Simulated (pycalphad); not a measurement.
Computed with pycalphad from the COST 507 light-alloy database (1999), at 1 atm. These are 1990s assessments: newer ones move some temperatures and phases. Diffusion is slow at the low end, where real alloys seldom reach equilibrium.

### Question
How does the equilibrium phase assembly of Mn-5.348Ti (wt.%) change on cooling from 1877 °C to 237 °C?

### Answer
```tsv
T (°C)	phases above	phases below
1223.5	LIQUID	BCC_A2 + LIQUID
1216.7	BCC_A2 + LIQUID	BCC_A2
1133.1	BCC_A2	BCC_A2 + CUB_A13
1132.5	BCC_A2 + CUB_A13	CUB_A13
958.8	CUB_A13	CBCC_A12 + CUB_A13
863.9	CBCC_A12 + CUB_A13	CBCC_A12
```
Changes were sought between steps of 40 K, so a narrower field can be missed.

BCC_A2 is bcc; CBCC_A12 is α-Mn; CUB_A13 is β-Mn.
